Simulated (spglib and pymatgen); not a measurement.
## Na3ScBr6 in P-31c

```cif
data_Br12Na6Sc2
_chemical_formula_sum 'Na6 Sc2 Br12'
_space_group_name_H-M_alt 'P-31c'
_space_group_IT_number 163
_space_group_name_Hall '-P 3 2c'
_cell_length_a 7.23849
_cell_length_b 7.23849
_cell_length_c 13.14096
_cell_angle_alpha 90.000
_cell_angle_beta 90.000
_cell_angle_gamma 120.000
loop_
_atom_site_label
_atom_site_type_symbol
_atom_site_symmetry_multiplicity
_atom_site_Wyckoff_symbol
_atom_site_fract_x
_atom_site_fract_y
_atom_site_fract_z
_atom_site_occupancy
Na1 Na 4 f 0.66667 0.33333 0.03346 1
Na2 Na 2 a 0.00000 0.00000 0.25000 1
Sc1 Sc 2 c 0.33333 0.66667 0.25000 1
Br1 Br 12 i 0.04267 0.36396 0.12990 1
```

Question: Describe the stacking of atomic layers parallel to (001) and the surface mesh of an ideal cut.

Answer: Surface mesh 7.238 Å × 7.238 Å, angle 120.0°, area 45.38 Å². The stacking repeats (up to a lateral shift) every 13.141 Å. Layers (atoms within 0.1 Å grouped), per mesh:

| layer | height (Å) | atoms | formal charge | gap to next (Å) |
|---|---|---|---|---|
| 1 | 0.00 | Na Sc | +4 | 1.58 |
| 2 | 1.58 | Br3 | -3 | 1.27 |
| 3 | 2.85 | Na | +1 | 0.88 |
| 4 | 3.72 | Na | +1 | 1.27 |
| 5 | 4.99 | Br3 | -3 | 1.58 |
| 6 | 6.57 | Na Sc | +4 | 1.58 |
| 7 | 8.15 | Br3 | -3 | 1.27 |
| 8 | 9.42 | Na | +1 | 0.88 |
| 9 | 10.30 | Na | +1 | 1.27 |
| 10 | 11.56 | Br3 | -3 | 1.58 |

With formal charges Na +1, Sc +3, Br -1: the layers are charged, but a repeat unit that starts at layer 4 has no dipole, Tasker type II (non-polar for that cut).

The structure is the DFT-relaxed one (GGA, GGA+U or r2SCAN) of Materials Project entry mp-29417. By spglib and pymatgen, symprec 0.01 Å.
